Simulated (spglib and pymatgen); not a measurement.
Space group P2₁ (No. 4); a = 7.0487 Å, b = 6.1882 Å, c = 9.4222 Å, α = γ = 90.00°, β = 101.26°

```tsv
atom	site	symmetry	x	y	z
Sr	2a	1	0.6114	0.8323	0.0748
Sr	2a	1	0.0107	0.3603	0.1259
Sr	2a	1	0.0909	0.3333	0.5593
Sr	2a	1	0.5083	0.3263	0.3887
Bi	2a	1	0.2556	0.8416	0.2457
O	2a	1	0.3161	0.5863	0.1054
O	2a	1	0.2874	0.0628	0.0790
O	2a	1	0.1870	0.1078	0.3730
O	2a	1	0.2379	0.6214	0.4166
O	2a	1	0.4423	0.3794	0.6622
O	2a	1	0.0445	0.3019	0.8380
O	2a	1	0.8168	0.3924	0.3125
```

Q: Do the factor-group analysis of the Γ-point phonons.

A: Point group 2, 24 atoms in the primitive cell, 72 modes. Γ = 36A + 36B. Acoustic: A + 2B. IR active: 35A + 34B. Raman active: 35A + 34B. Silent: none. (Labels as in phonopy's character tables, standard setting.)

Q: Which tensor components does the point group allow?

A: 
- Point group = 2
- Centre of inversion = no
- Chiral (Sohncke) group = yes
- Spontaneous polarisation = allowed, components y
- Dielectric tensor = 4 independent; non-zero ε11, ε22, ε33, ε13
- Piezoelectric tensor = 8 independent; non-zero d14, d16, d21, d22, d23, d25, d34, d36
- Elastic tensor = 13 independent; non-zero C11, C12, C13, C15, C22, C23, C25, C33, C35, C44, C46, C55, C66

(Cartesian frame: b along y, a along x; Voigt indices.)

Coordinates from mp-1191534 of the Materials Project (computed, not measured). (spglib and pymatgen; tolerance 0.01 Å.)
